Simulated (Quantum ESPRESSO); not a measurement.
Field gradients of CsLiCl2 from a PBE PAW density (pw.x of a modified build of Quantum ESPRESSO, JTH datasets) with the all-electron reconstruction of Petrilli and co-workers. The input of pw.x:

```
&CONTROL
  calculation = 'scf'
  prefix = 'x'
  pseudo_dir = './pseudo'
  outdir = './out'
  tprnfor = .true.
/
&SYSTEM
  ibrav = 0
  nat = 8
  ntyp = 3
  ecutwfc = 50
  ecutrho = 200
  occupations = 'fixed'
  nbnd = 30
/
&ELECTRONS
  conv_thr = 1e-11
/
ATOMIC_SPECIES
Cs 132.905 Cs.GGA_PBE-JTH.UPF
Li 6.940 Li.GGA_PBE-JTH.UPF
Cl 35.450 Cl.GGA_PBE-JTH.UPF
CELL_PARAMETERS angstrom
    4.876534800000     0.000000000000     0.000000000000
    0.000000000000     4.876534800000     0.000000000000
    0.000000000000     0.000000000000     9.549196500000
ATOMIC_POSITIONS crystal
Cs     0.000000000000     0.500000000000     0.304479844800
Cs     0.500000000000     0.000000000000     0.695520155200
Li     0.500000000000     0.000000000000     0.081493775900
Li     0.000000000000     0.500000000000     0.918506224100
Cl     0.000000000000     0.500000000000     0.671837959200
Cl     0.500000000000     0.000000000000     0.328162040800
Cl     0.000000000000     0.000000000000     0.000000000000
Cl     0.500000000000     0.500000000000     0.000000000000
K_POINTS automatic
5 5 3 0 0 0
```
The cell was made here from a computed Materials Project entry: strained by +1 % along the unique axis and by -0.5 % across it, atoms relaxed (PBE without dispersion, pw.x of Quantum ESPRESSO, symmetry kept). The parent is CsLiCl2 in P4/nmm; whether this form has been observed was not checked. Stability against distortions was not tested.

Vzz is the sum of three terms, each taken along its main axis: the smooth valence density, the ions (nucleus and frozen core) with the augmentation charges of all other spheres, and the all-electron minus smooth density in the atom's own sphere. The split hangs on the datasets.  Cores are frozen. Against all-electron runs on small test molecules, this scheme's |Vzz| missed by −3 to −9 % on Cl. Cs had no test against all-electron runs. Spin–orbit coupling is left out, a limit on Cs.

```
site              smooth valence density  ions and other spheres  own sphere  Vzz (a.u.)
----------------  ----------------------  ----------------------  ----------  ----------
Cs (atoms 1, 2)                   -0.003                   0.005         ___         ___
Cl1 (atoms 5, 6)                  -0.021                   0.034         ___         ___
Cl2 (atoms 7, 8)                   0.075                  -0.081         ___         ___
```

Fill in the missing entries.


- Cs (atoms 1, 2), own sphere: 0.424
- Cs (atoms 1, 2), Vzz (a.u.): 0.425
- Cl1 (atoms 5, 6), own sphere: 0.207
- Cl1 (atoms 5, 6), Vzz (a.u.): 0.219
- Cl2 (atoms 7, 8), own sphere: -0.099
- Cl2 (atoms 7, 8), Vzz (a.u.): -0.105
